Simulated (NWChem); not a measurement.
```tsv
	SMILES	formula	geometry optimised at
A	[SiH][SiH3]	Si2H4, singlet	PBE0/def2-SVP
B	C/C=N/C#N	C3H4N2	PBE0/def2-SVP
C	c1cnc[nH]1	C3H4N2	PBE0/def2-SVP
D	c1cn[nH]c1	C3H4N2	PBE0/def2-SVP
```

Task: Rank by dipole moment, lowest first, as NWChem gives it at PBE0/def2-TZVP.

Result: A (0.21 D), D (2.29 D), C (3.77 D), B (5.58 D)
